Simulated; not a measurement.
# Habitual settings against a tight run: BiSbO3 (P1, 10 atoms in the cell)

Self-consistent single point.

```xyz
10
Lattice="3.2003 1.8477 4.7002 -3.2003 1.8477 4.7002 0.0000 -3.6954 4.7002" Properties=species:S:1:pos:R:3 pbc="T T T"
Sb    -0.0233     0.0603     9.1121
Sb     0.0307     0.0589     4.9574
Bi     0.0324    -0.0155    12.2225
Bi    -0.0072    -0.0691     1.8200
O     -0.8169     1.2588     3.5302
O      0.8755    -1.2783    10.5170
O     -0.7024    -1.4039     3.6766
O      0.5986     1.4308    10.4604
O      1.5794     0.0595     3.6425
O     -1.5668    -0.1016    10.5649
```

Computed with r2SCAN, default PAW files made with PBE (plane waves).

Base settings: basis.ecutwfc = 500 eV; kpoints.mp_grid.grid = 3 3 3; kpoints.mp_grid.shift = 0.5 0.5 0.5; hamiltonian.xc = r2scan; hamiltonian.pseudopotentials = {kind: paw} (the program's default PAW files); scf.occupations.method = gaussian; scf.occupations.width = 0.05 eV.

Tight run (finer mesh or higher cutoff; not a proven limit): basis.ecutwfc: 500 eV → 700 eV; kpoints.mp_grid.grid: 3 3 3 → 5 5 5; scf.convergence.dr2_threshold: default (1e-07 eV) → 1e-09 eV. It gave top of the valence band (on the code's own zero) 8.63 eV; gap on the k-point mesh 2.29 eV; pressure -4.06 GPa; largest force (vector length) 1.082 eV/Å.

Quick runs, as changes from the base:
- A: the base itself
- B: basis.ecutwfc: 500 eV → 300 eV; scf.occupations.method: gaussian → fermi_dirac; scf.occupations.width: 0.05 eV → 0.5 eV
- C: basis.ecutwfc: 500 eV → 400 eV; kpoints.mp_grid.grid: 3 3 3 → 2 2 2; scf.occupations.method: gaussian → methfessel_paxton; scf.occupations.width: 0.05 eV → 0.2 eV
- D: basis.ecutwfc: 500 eV → 250 eV; kpoints.mp_grid.grid: 3 3 3 → 1 1 1; hamiltonian.xc: r2scan → lda; scf.occupations.width: 0.05 eV → 0.5 eV [LDA (PW92)]

Energies are extrapolated to zero smearing width, which holds to low order in the width alone.

Dashes: energy of D, another energy zero; gap of D, left out as unsure on this mesh or at this smearing; count of D, another kind of functional, whose work the count does not hold.

Gaps are read on each run's own mesh, which may miss the band edges.

† marks runs with another functional, U, potentials or spin treatment: their distance from the tight run is not a convergence error alone.

The count of work is k-points × plane waves × bands × iterations; it is no time. 

Pressures in the table are the program's without its Pulay estimate, at a fixed set of plane waves; the tight run's value above holds the estimate.

The starting cell comes from a database of computed structures (which also holds hypothetical and non-ambient phases and stackings), without a prior relaxation at this level. Its atoms were displaced at random from the sites of space group no. 148. Spin-orbit coupling is off. In the base run, with a pressure of about -4 GPa the cell is away from its equilibrium volume at this level. In the base run, forces exceed 1 eV/Å. The shifted mesh does not hold Γ, so a gap read on it misses any band edge there.

```tsv
run	energy less tight (meV/atom)	pressure less tight (GPa)	largest miss in a force vector (eV/Å)	gap on the mesh less tight (eV)	count of work / tight
A	2.6	-0.03	0.004	0.036	0.100
B	306.0	-17.91	0.266	0.088	0.054
C	10.3	-0.64	0.038	0.519	0.021
D†	–	-81.50	0.999	–	–
```

Among the runs at the tight run's level, the energy misses run from 2.6 to 306.0 meV/atom.

Left out of this page: 2 runs of the series outside the window shown, repeating another row's setting, or not comparable.

Keys are those of the program.
